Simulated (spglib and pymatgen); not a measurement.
## La7Ru3 in Pnma

Space group Pnma (No. 62); a = 7.4135 Å, b = 23.7762 Å, c = 6.7595 Å, α = β = γ = 90.00°

```
atom  site  symmetry       x       y       z
----  ----  --------  ------  ------  ------
La      8d         1  0.3192  0.1747  0.1821
La      8d         1  0.3301  0.0239  0.1806
La      4c       .m.  0.1828  0.2500  0.6428
La      8d         1  0.0504  0.6147  0.1491
Ru      4c       .m.  0.0192  0.2500  0.0287
Ru      8d         1  0.1205  0.0950  0.4714
```

Q: How many optical modes are there at Γ, of which symmetry, and which show in IR and Raman spectra?

A: Point group mmm, 40 atoms in the primitive cell, 120 modes. Γ = 16Ag + 14B1g + 16B2g + 14B3g + 14Au + 16B1u + 14B2u + 16B3u. Acoustic: B1u + B2u + B3u. IR active: 15B1u + 13B2u + 15B3u. Raman active: 16Ag + 14B1g + 16B2g + 14B3g. Silent: 14Au. (Labels as in phonopy's character tables, standard setting.)

Coordinates from mp-1202486 of the Materials Project (computed, not measured). By spglib and pymatgen, symprec 0.01 Å.
